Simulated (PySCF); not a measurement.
Excitations are Tamm–Dancoff values on a coarser integration grid. The basis has no diffuse functions, so Rydberg states are missing or too high.

Cartesian coordinates (Å):
SMILES: C(=CB)=C
```xyz
9

B      1.6971     0.3834    -0.2969
C      0.6145    -0.5835    -0.7794
C     -0.6524    -0.2737    -0.6166
C     -1.8905     0.0633    -0.4401
H      2.8550     0.1168    -0.4370
H      1.3769     1.4106     0.2232
H      0.8457    -1.5332    -1.2592
H     -2.4187    -0.2107     0.4667
H     -2.4275     0.6271    -1.1951
```
Charge 0, spin multiplicity 1.

**Question.** Estimate the HOMO, T1 excitation (TDA) and LUMO that ωB97X-D3(BJ)/def2-TZVP // PBE0-D3(BJ)/def2-TZVP (PySCF) returns for this input.

**Answer.** 
The HOMO is -10.27 eV and the T1 excitation (TDA) is 4.05 eV. The LUMO is 0.20 eV.
